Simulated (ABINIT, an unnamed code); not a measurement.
# Lattice dynamics of SiPb2 (Fm-3m) in two programs, part 4 of 4

How does SiPb2 (Fm-3m) vibrate, and is this structure a minimum?

ABINIT 10.8.3; DFT LDA, scalar-relativistic, plane waves, HGH norm-conserving pseudopotentials.

So far, highest frequency (cm⁻¹): step 8 (interpolated phonon bands) 177.

The structure was built from a prototype and need not be the compound's stable phase.

## (10) The same in the unnamed code

The same cell goes through another code, with its own cutoff. The potentials differ.

This step: DFT LDA, scalar-relativistic, plane waves, PseudoDojo norm-conserving pseudopotentials (unnamed code).

Input file input.yaml:

```yaml
crystal:
  lattice:
    - [0.0, 3.4337785538, 3.4337785538]
    - [3.4337785538, 0.0, 3.4337785538]
    - [3.4337785538, 3.4337785538, 0.0]
  atoms:
    - { symbol: Si, position: [0.0, 0.0, 0.0] }
    - { symbol: Pb, position: [0.25, 0.25, 0.25] }
    - { symbol: Pb, position: [0.75, 0.75, 0.75] }
kpoints:
  mp_grid: { grid: [6, 6, 6] }
hamiltonian:
  xc: lda
  pseudopotentials: { kind: nc, accuracy: standard }
scf:
  occupations: { method: fermi_dirac, width: 0.27211 }
output:
  eigenvalues: true
phonons:
  method: dfpt
  qmesh: [2, 2, 2]
  temperatures: { t_max: 1000, t_step: 50 }
  qpath:
    path:
      - [[0.0, 0.0, 0.0], [0.5, 0.0, 0.5], [0.625, 0.25, 0.625]]
      - [[0.375, 0.375, 0.75], [0.0, 0.0, 0.0], [0.5, 0.5, 0.5], [0.5, 0.25, 0.75], [0.5, 0.0, 0.5]]
    npoints: 10
  electrical_resistivity: { temperatures: [77, 300], mesh: [12, 12, 12] }
```

Launch:

```console
> dft run input.yaml --threads 4 --pin off --max-ram 8192MiB --backend cpu --events-out ev --progress --plain --runs-dir out
```

Log:

```text
Warning: phonons: the dynamical matrix that this run interpolates holds no multipole term above the dipole-dipole one, and a site of this crystal is no centre of inversion, so its interpolated transverse optical and acoustic branches and sound speeds can stay off near Gamma, and the density of states and the thermodynamics with them. What a run solves at a wave vector of phonons.qpoints, Gamma apart, where the deck admits one, is free of this, and under fd what a larger phonons.supercell samples
band count auto-derived: 22 (N_el = 32.0; filled up to band 16; 20 by the electrons, moments and atoms)
Engine: dft, aarch64-unknown-linux-gnu
Pseudopotentials: kind: nc
Pseudopotential: Si, nc, valence charge 4, recommended cutoff 435.38218 eV (normal), Si.nc.paw (PseudoDojo's, or run here from an input of PseudoDojo's; its table is named by hamiltonian.pseudopotentials.accuracy)
Pseudopotential: Pb, nc, valence charge 14, recommended cutoff 761.918815 eV (normal), Pb.nc.paw (PseudoDojo's, or run here from an input of PseudoDojo's; its table is named by hamiltonian.pseudopotentials.accuracy)
Functional definition: SPW92
  exchange = slater_x
  correlation = pw_c
Crystal: 3 atoms, lattice volume = 80.974 Å³
Basis set: ecut = 761.918815 eV, 3839 PW (Γ), exchange–correlation on 90×90×90 points (8 copies of the dense FFT grid, shifted against one another)
Bands: 22, of which v1, the nominal top of the filled ones, is band 16 counted from 1 (15 counted from 0)
Symmetry: 48 space group operations
k-points: 16 of 216
Non-local potential: Si, projectors of the file, l = 0: 2, l = 1: 2, l = 2: 2
Non-local potential: Pb, projectors of the file, l = 0: 2, l = 1: 2, l = 2: 2
Initial density: superposition of atomic densities (chi_scale 0.1, normalization cell, long waves kept (reshape's long-wave potential 0.00 eV rms))
Initial wavefunctions: pseudopotential atomic-orbital guess
Functional: x = slater, c = lda
SCF iter   1: F=—  HF=-3939.380665 eV  |F-HF|=—  |Δ(HF+E_count)|=         —  Δρ=2.36e-2  dr2=1.23e0  ethr=3.10e-3  ⟨swp⟩=6.1  Hψ=1669  notcnv=0
preconditioner: auto → Kerker (q_TF=auto, 2.337 Å⁻¹)  [metal: Δε(μ)=0.187 eV  Ē_g=15.470 eV  σ=0.272 eV  W_gap=0.17  n_scr=14 (ndim 8)  ℏωp=23.3 eV  f_vac=0.000  D(μ)=1.33/eV (n_scr^D=8)]
SCF iter   2: F=—  HF=-3939.115920 eV  |F-HF|=—  |Δ(HF+E_count)|=   2.65e-1  Δρ=1.36e-2  dr2=4.05e-1  ethr=3.10e-3  ⟨swp⟩=1.0  Hψ=480  notcnv=0
SCF iter   3: F=—  HF=-3938.993428 eV  |F-HF|=—  |Δ(HF+E_count)|=   1.22e-1  Δρ=2.81e-3  dr2=1.06e-2  ethr=1.27e-3  ⟨swp⟩=2.4  Hψ=523  notcnv=0
SCF iter   4: F=—  HF=-3938.992223 eV  |F-HF|=—  |Δ(HF+E_count)|=   1.20e-3  Δρ=8.52e-4  dr2=1.05e-3  ethr=3.30e-5  ⟨swp⟩=1.7  Hψ=503  notcnv=0
SCF iter   5: F=—  HF=-3938.992197 eV  |F-HF|=—  |Δ(HF+E_count)|=   2.59e-5  Δρ=2.84e-4  dr2=1.12e-4  ethr=3.29e-6  ⟨swp⟩=2.1  Hψ=528  notcnv=0
SCF iter   6: F=—  HF=-3938.992201 eV  |F-HF|=—  |Δ(HF+E_count)|=   3.73e-6  Δρ=7.11e-5  dr2=4.59e-6  ethr=3.49e-7  ⟨swp⟩=2.6  Hψ=563  notcnv=0
SCF iter   7: F=—  HF=-3938.992196 eV  |F-HF|=—  |Δ(HF+E_count)|=   5.45e-6  Δρ=1.20e-5  dr2=6.11e-8  ethr=1.43e-8  ⟨swp⟩=2.1  Hψ=461  notcnv=0
SCF iter   8: F=—  HF=-3938.992282 eV  |F-HF|=—  |Δ(HF+E_count)|=   8.68e-5  Δρ=2.20e-6  dr2=2.07e-9  ethr=1.91e-10  ⟨swp⟩=2.1  Hψ=627  notcnv=0
SCF iter   9: F=—  HF=-3938.992282 eV  |F-HF|=—  |Δ(HF+E_count)|=  3.16e-10  Δρ=2.89e-7  dr2=3.64e-11  ethr=6.45e-12  ⟨swp⟩=2.1  Hψ=601  notcnv=0
SCF iter  10: F=-3938.992282 eV  HF=-3938.992282 eV  |F-HF|=9.09e-13  |Δ(HF+E_count)|=  9.09e-13  Δρ=4.15e-8  dr2=6.55e-13  ethr=1.00e-12  ⟨swp⟩=7.9  Hψ=2134  notcnv=0
SCF 1 converged in 10 iterations: F = -3938.992282 eV  dr2 = 6.55e-13
Initial density: read from a saved state, or passed on in memory by an earlier SCF of this step, an earlier step, the calling program or the single point that the run made first
[...]
eigensolver tolerance schedule: the retry pair's looser diagonalisation over-reported the residual by 43816.05 of it (diagonalisation noise at 0.65 of the residual, at the tolerance the schedule requests for it); recorded, not acted on — ethr = c·dr2/N_el stays at c = 1.0e-1
preconditioner: auto → LDOS  [metal: Δε(μ)=0.101 eV  Ē_g=15.899 eV  σ=0.272 eV  W_gap=0.09  n_scr=14 (ndim 8)  ℏωp=23.3 eV  f_vac=0.014  D(μ)=1.43/eV (n_scr^D=8)  β→1.0]
[...]
SCF 2 converged in 5 iterations: F = -3938.992282 eV  dr2 = 1.58e-12
phonons: the bands overlap, so this run is a metal and interpolates without the dipole-dipole term. If the crystal is really an insulator or semiconductor, its LO-TO splitting is missing
NSCF: frozen V_eff on 16 k-points
WARN: eigensolver did not converge in 5 slots of this pass, the one above among them; of largest residual over every band (k=13): 1 band(s) unlocked (lowest unlocked band 21, counted from 0; max residual 4.37e-3 eV among the unlocked bands, 4.37e-3 eV over every band); of lowest unlocked band (k=7): band 21
NSCF: frozen V_eff on 30 k-points
DFPT response loops at q = (0, 0, 0) (fractional): preconditioner auto → Kerker (q_TF=auto, 2.337 Å⁻¹) (partly filled bands, converged f_vac=0.014); β = 1.00, the filter's whole step (`scf.mixing.beta` (0.50) is not read by the response loops under this deck's `scf.mixing.preconditioner`; to damp them name `kerker` or `kerker_dos`, under which they read `scf.mixing.beta`, and type it under 1.00, their step now; both keys bind the ground state too); Broyden in place of MSR1
NSCF: frozen V_eff on 136 k-points
DFPT response loops at q = (0, 0, -0.5) (fractional): mixed as the last ones told, above
NSCF: frozen V_eff on 92 k-points
DFPT response loops at q = (0, -0.5, -0.5) (fractional): mixed as the last ones told, above
SCF iter   1: F=—  HF=-3939.380665 eV  |F-HF|=—  |Δ(HF+E_count)|=         —  Δρ=2.36e-2  dr2=1.23e0  ethr=3.10e-3  ⟨swp⟩=6.1  Hψ=1669  notcnv=0
SCF iter   2: F=—  HF=-3939.115920 eV  |F-HF|=—  |Δ(HF+E_count)|=   2.65e-1  Δρ=1.36e-2  dr2=4.05e-1  ethr=3.10e-3  ⟨swp⟩=1.0  Hψ=480  notcnv=0
SCF iter   3: F=—  HF=-3938.993428 eV  |F-HF|=—  |Δ(HF+E_count)|=   1.22e-1  Δρ=2.81e-3  dr2=1.06e-2  ethr=1.27e-3  ⟨swp⟩=2.4  Hψ=523  notcnv=0
SCF iter   4: F=—  HF=-3938.992223 eV  |F-HF|=—  |Δ(HF+E_count)|=   1.20e-3  Δρ=8.52e-4  dr2=1.05e-3  ethr=3.30e-5  ⟨swp⟩=1.7  Hψ=503  notcnv=0
SCF iter   5: F=—  HF=-3938.992197 eV  |F-HF|=—  |Δ(HF+E_count)|=   2.59e-5  Δρ=2.84e-4  dr2=1.12e-4  ethr=3.29e-6  ⟨swp⟩=2.1  Hψ=528  notcnv=0
SCF iter   6: F=—  HF=-3938.992201 eV  |F-HF|=—  |Δ(HF+E_count)|=   3.73e-6  Δρ=7.11e-5  dr2=4.59e-6  ethr=3.49e-7  ⟨swp⟩=2.6  Hψ=563  notcnv=0
SCF iter   7: F=—  HF=-3938.992196 eV  |F-HF|=—  |Δ(HF+E_count)|=   5.45e-6  Δρ=1.20e-5  dr2=6.11e-8  ethr=1.43e-8  ⟨swp⟩=2.1  Hψ=461  notcnv=0
SCF iter   8: F=—  HF=-3938.992282 eV  |F-HF|=—  |Δ(HF+E_count)|=   8.68e-5  Δρ=2.20e-6  dr2=2.07e-9  ethr=1.91e-10  ⟨swp⟩=2.1  Hψ=627  notcnv=0
SCF iter   9: F=—  HF=-3938.992282 eV  |F-HF|=—  |Δ(HF+E_count)|=  3.16e-10  Δρ=2.89e-7  dr2=3.64e-11  ethr=6.45e-12  ⟨swp⟩=2.1  Hψ=601  notcnv=0
SCF iter  10: F=-3938.992282 eV  HF=-3938.992282 eV  |F-HF|=4.55e-13  |Δ(HF+E_count)|=    0.00e0  Δρ=4.11e-8  dr2=6.50e-13  ethr=1.00e-12  ⟨swp⟩=3.1  Hψ=859  notcnv=0
SCF 3 converged in 10 iterations: F = -3938.992282 eV  dr2 = 6.50e-13
NSCF: frozen V_eff on 16 k-points
NSCF: frozen V_eff on 29 k-points
[...]
SCF converged after 10 iterations
Free energy (F): -3938.992282 eV
Harris-Foulkes:  -3938.992282 eV  (|F-HF|=9.09e-13)
Internal energy: -3938.641463 eV  (E = F + TS)
E sigma→0 (E₀):  -3938.816872 eV
Entropy (-TS):   -0.350820 eV (-116.940 meV/atom)
Fermi energy:    9.845402 eV
--- Per-component energies (eV) ---
  E_band       = -84.165232
  E_kinetic    = 1913.864912
  E_local      = -2186.878808  (includes V_loc(G=0)·N_el)
  E_nonlocal   = -754.473957
  E_hartree    = 802.947074
  E_xc         = -1116.805048
  E_vxc        = -662.571521  (∫ρ·V_xc dr)
  E_ewald      = -2597.295636
  E_smearing   = -0.350820  (= −TS)
  E_closure    = -0.000000  (closes the sum)
  Σ components = -3938.992282   (vs F -3938.992282, Δ=0.00e0)
--- Band table (eV; the first three rows and the last of 16) ---
  k-point 0: bands = [... 12 lower, 6.5146, 8.7879, 8.7879, 8.7879, 9.0973, 9.0973, 9.0973, 13.9275, ... 2 higher]
  k-point 1: bands = [... 12 lower, 5.6911, 8.2244, 8.2244, 8.5535, 9.7150, 9.7150, 11.2231, 13.4142, ... 2 higher]
  k-point 2: bands = [... 12 lower, 4.8689, 7.8287, 7.8287, 9.2737, 9.9070, 9.9070, 12.4784, 13.8550, ... 2 higher]
  k-point 15: bands = [... 12 lower, 1.8790, 5.4799, 7.4981, 9.9601, 10.4894, 12.8692, 14.4572, 14.9306, ... 2 higher]
--- Phonons (Γ-DFPT): 2 representative perturbations + reference (Σ response iterations 6) ---
  ASR residual: 4.611e-5 → 0.000e0 eV/Å²; symmetrization residual: 1.681e-8 eV/Å²
  ASR residual per site (eV/Å²): 4.61e-5 3.40e-5 3.40e-5
  Γ frequencies (cm⁻¹): 0.00 0.00 0.00 78.78 78.78 78.78 187.70 187.70 187.70
--- Phonons (arbitrary-q DFPT): 3 irreducible q on the 2×2×2 mesh ---
  q = [0.0000, 0.0000, 0.0000] (star 1, of the zone-centre solve; hermiticity 9.87e-9, symmetrization 1.72e-14): -0.00 0.00 0.00 78.78 78.78 78.78 187.70 187.70 187.70
  q = [0.0000, 0.0000, -0.5000] (star 4, 2 solved perturbations on 68 of 216 k-point pairs; hermiticity 1.08e-9, symmetrization 1.47e-12, the responses' own estimated error 2.2e-7 eV/Å²): 37.53 37.53 56.22 63.83 63.83 69.47 170.84 170.84 176.84
  q = [0.0000, -0.5000, -0.5000] (star 3, 4 solved perturbations in 152 linear systems a pass and spin channel, the states on 46 of 216 k-point pairs; hermiticity 1.20e-9, symmetrization 5.76e-13, the responses' own estimated error 2.2e-7 eV/Å²): 42.00 43.31 43.31 56.46 56.46 82.00 167.27 167.27 176.52
  sum rule: each row above includes the acoustic sum rule's correction from the zone centre's row sums; it moved no ω² by more than (0.67 cm⁻¹)²
  mesh force constants: q→R imaginary residual 3.57e-17; ASR residual 4.611e-5 → 0.000e0 eV/Å²; symmetrization residual 2.220e-15 eV/Å²
  interpolated dispersion: 62 rows × 9 modes
  density of states and harmonic sums: on the 16×16×16 q-mesh, interpolated from the force constants of a 2×2×2 supercell (no non-analytic term)
  largest difference from the sums on the solved wave vectors: F 1.15e-1 eV, S 1.47e-4 and C_V 3.23e-5 eV/K
  zero-point energy: 0.052304 eV/cell   skipped modes (ω ≤ 0): 3   left out of the sums: 8.14e-5 of the cell's modes: C_V's classical limit lies that fraction below 3 k_B per atom; for a crystal, a wire or a layer, F and S can be off by more, and a phonons.interpolated_qmesh denser along its periods is the remedy for the sampling
--- Electrical resistivity: potentials and phonons of a 2×2×2 supercell ---
  scattering by harmonic phonons alone, with no dipole-dipole term; scattering by other electrons, impurities, surfaces and spin disorder is left out, and so is spin–orbit coupling
  the resistivity is that of a variational response, whose dependence on the energy is improved iteratively
  at the Fermi level of each mesh (of a tensor a third of its trace):
           mesh   spin    states/(eV spin)  plasma energy (eV)         λ      λ_tr    ħω_log (meV)
       12×12×12                     0.6619              5.6896    1.1763    1.1021           6.262
          6×6×6                     0.5996              5.4297    1.0673    1.0094           6.636
          3×3×3                     0.9460              5.8819    1.4011    1.3992           7.968
  resistivity on the deck's mesh, µΩ·cm:
     T (K)       trace/3  mesh converged            xx            yy            zz    lowest order   relaxation time
     77.00      8.4188e0              no      8.4188e0      8.4188e0      8.4188e0        8.6691e0          8.8727e0
    300.00      4.0681e1              no      4.0681e1      4.0681e1      4.0681e1        4.1596e1          4.2455e1
  mean free path at 77 K (of a tensor a third of its trace): 19.9 nm by what each carries, 17.1 by the Fermi surface alone
  Hall coefficient in a weak field at 77 K (a third of the trace): 2.274e-10 m³/C (as a tensor it moves by 37.7 % between the two finest meshes); by each state's relaxation time: 2.000e-10 m³/C; by a constant relaxation time: (none: it, or that of a finer mesh, parts from a neighbouring mesh's by over half of the finer one's)
  mean free path at 300 K (of a tensor a third of its trace): 4.08 nm by what each carries, 3.54 by the Fermi surface alone
  the resistivity times a path that all electrons share, by the Fermi surface of the deck's mesh alone (a third of the trace): 1.439e-15 Ω·m²
  not converged in the mesh (λ; λ_tr; the resistivity at 77 K by 52.09 %; the resistivity at 300 K by 18.56 %): between neighbouring meshes, the two finest first, λ moves by 9.26 % and 31.27 %, λ_tr by 8.41 % and 38.61 % and the resistivity by up to 52.09 % and 28.04 %; an estimate, no bound, puts it up to 1.2e-7 % above the Boltzmann equation's exact value after up to 3 iterations (at most 30 are made, fewer where the estimate is under 1.0e-6 % of each spin channel's own resistivity)
  vibrations of 8 cells: unjudged by the run; compare a larger repeat
  the changes of the potential over all sites missed a rigid shift's by 0.00 % (the site terms' by 0.00 %)
  at the force constants' own smearing the fine mesh and the k-points of their solves give squared frequencies that differ by 5.2 % of the larger at the most, at (0, 0, 0)
```

Run time: 94 s. Hardware: 4 threads of Arm Neoverse V1, shared host; peak memory 1.8 GiB.

Numbers from this step:

- sum-rule residual before enforcement: 4.61e-5 eV/Å²
- mean frequency: 93.7 cm⁻¹
- Debye temperature (second moment): 205 K
- logarithmic mean frequency: 76.6 cm⁻¹
- highest optical zone-centre mode (no LO-TO term): 187.7 cm⁻¹
- lowest optical zone-centre mode: 78.78 cm⁻¹
- lowest mode on the q mesh (acoustic ones at the zone centre apart): 37.53 cm⁻¹
- zero-point energy per atom: 17.43 meV
- heat capacity at 300 K: 24.38 J/(mol atoms K)
- vibrational entropy at 300 K: 50.19 J/(mol atoms K)

## (11) Side by side: ABINIT HGH and the unnamed code, PseudoDojo

Worked out from the results:

```
root-mean-square difference             : 9.5 cm⁻¹
largest difference                      : 17.46 cm⁻¹
root-mean-square difference on the path : 9.3 cm⁻¹
largest difference on the path          : 17.5 cm⁻¹
```

The 12 of 24 modes that differ most. Frequencies side by side:

```tsv
q (reciprocal lattice)	mode	ABINIT HGH (cm⁻¹)	unnamed code, PseudoDojo (cm⁻¹)
0 0 0	4	72.46	78.78
0 0 0	5	72.46	78.78
0 0 0	7	176.8	187.7
0 0 0	8	176.8	187.7
0 0 0	9	176.8	187.7
0.5 0 0	7	155.7	170.8
0.5 0 0	8	155.7	170.8
0.5 0 0	9	161.2	176.8
0.5 0.5 0	6	74.71	82
0.5 0.5 0	7	149.8	167.3
0.5 0.5 0	8	149.8	167.3
0.5 0.5 0	9	162	176.5
```

At the solved wavevectors the largest difference (acoustic modes at Γ apart) is 10 % of the highest mode.

## (12) Outcome

```yaml
space_group_after_relaxation: Fm-3m
volume_per_atom: 27.0 Å³
highest_optical_zone_centre_mode_no_lo_to_term: 176.8 cm⁻¹
lowest_optical_zone_centre_mode: 72.5 cm⁻¹
q_mesh: 2×2×2
lowest_mode_on_the_q_mesh_acoustic_ones_at_the_zone_centre_apart: 35.9 cm⁻¹
zero_point_energy_per_atom: 16.1 meV
heat_capacity_at_300_k: 24.5 J/(mol atoms K)
vibrational_entropy_at_300_k: 51.9 J/(mol atoms K)
imaginary_modes_on_the_q_mesh: none
largest_difference_from_dft_pseudodojo: 17.5 cm⁻¹
```

SiPb2 (Fm-3m) is dynamically stable on the 2×2×2 mesh; its spectrum reaches 177 cm⁻¹. At the LDA level the optical modes of SiPb2 (Fm-3m) at the zone centre run from 72 to 177 cm⁻¹. On other potentials, and in a cell that was not relaxed for them, the second run differs strongly on some modes. ABINIT HGH and the unnamed code, PseudoDojo differ by 9.5 cm⁻¹ in the root mean square and by 17.5 cm⁻¹ at most, 9.9 % of the highest mode compared (acoustic modes at Γ left out; ABINIT's values are those before the sum rule); the two use different potentials, and the cell was not relaxed for the second set. These are harmonic frequencies: anharmonic shifts and widths and the lattice's thermal expansion are left out. The Fermi-Dirac smearing of 0.01 Ha is an electronic temperature of 3158 K, which adds a pressure of its own and can shift the volume and soft modes. Spin-orbit coupling is left out, which can matter for the heavy elements here. The HGH files keep few electrons and have no core correction, which is cheap but rough for Pb. In a metal the frequencies hang on the k mesh and the smearing, most of all near Kohn anomalies. Electron-phonon sums were run after this but are left out, since no second program bore their λ out within 30 %; a λ that a log prints is not taken as a result. The structure is a hypothetical one, built on a prototype.

[Host names and launcher messages were left out of these logs when they were recorded.]

[Logs are printed without paths, hosts, clocks, repeated set-up lines and the standing remarks that a program may print on its own settings, such as how far it seeks lower states.]

[Hosts, paths, dates, database ids (printed as entryN), source tags and the programs' standing remarks are cut or masked in the printed files.]
